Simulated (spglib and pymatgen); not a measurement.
# Sc(CoSi)₂ in I4/mmm

Space group I4/mmm (No. 139); a = 3.749 Å, b = 3.749 Å, c = 9.539 Å, α = 90.00°, β = 90.00°, γ = 90.00°

```tsv
atom	site	symmetry	x	y	z
Sc	2a	4/mmm	0.0000	0.0000	0.0000
Co	4d	-4m2	0.0000	0.5000	0.2500
Si	4e	4mm	0.0000	0.0000	0.3753
```

Problem. How many optical modes are there at Γ, of which symmetry, and which show in IR and Raman spectra?

Solution. Point group 4/mmm, 5 atoms in the primitive cell, 15 modes. Γ = A1g + B1g + 2Eg + 3A2u + 3Eu. Acoustic: A2u + Eu. IR active: 2A2u + 2Eu. Raman active: A1g + B1g + 2Eg. Silent: none. (Labels as in phonopy's character tables, standard setting.)

Structure: Materials Project mp-4131, relaxed with DFT. Analysis: spglib and pymatgen, 0.01 Å.
